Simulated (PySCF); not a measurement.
Gas-phase reaction: 4 CH4 → C4H10 (n-butane) + 3 H2

Method: PySCF energies plus ideal-gas RRHO corrections (1 bar). 'Table' is the NASA 1993 thermochemical table (part measured, part estimated). † marks an energy on the PBE0/def2-TZVP geometry and frequencies; other levels use their own. 6-31G* has spherical d functions here. All species are closed-shell singlets. B3LYP is the form with VWN-RPA correlation.

Levels: a) PBE/def2-SVP; b) B3LYP/def2-TZVP†; c) HF/6-31G*.

Q: Order the levels by the distance of their ΔH°(298 K) from the table for this reaction, closest first.

A: a (-3 kJ), b (+25 kJ), c (+49 kJ)

The table gives 173 kJ. The order holds for this reaction alone, and for the 1993 entries, some of which have been revised since.
